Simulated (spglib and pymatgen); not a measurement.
# CeBeAl3: a form to analyse

A powder of CeBeAl$_{3}$ is tetragonal.

Simulated powder pattern, Mo Kα, λ = 0.71073 Å (kinematic, ideal powder, no thermal factors, no anomalous dispersion; the 18 strongest lines at most, above 1 %, up to 2θ = 45°):

```csv
2θ (°),I/Imax (%)
7.66,28
10.54,82
13.90,23
15.14,65
15.35,18
15.89,100
19.71,35
21.17,9.8
21.62,31
22.40,24
24.95,33
25.08,19
27.07,15
28.01,13
28.82,9.2
29.42,25
32.37,26
35.16,9.9
```

### Question
Assign Miller indices and find the cell.

### Answer
Centring I, a = b = 4.1529 Å, c = 10.6436 Å, α = β = γ = 90.00°. Lines: 7.66° (002), 10.54° (101), 13.90° (110), 15.14° (103), 15.35° (004), 15.89° (112), 19.71° (200), 21.17° (202), 21.62° (105), 22.40° (211), 24.95° (213), 25.08° (204), 27.07° (116), 28.01° (220), 28.82° (107), 29.42° (215), 32.37° (312), 35.16° (217). The structure behind the pattern has space group I4mm (No. 107); the lines alone need not fix it.

Coordinates from mp-1226619 of the Materials Project (computed, not measured). Analysis: spglib and pymatgen, 0.01 Å.
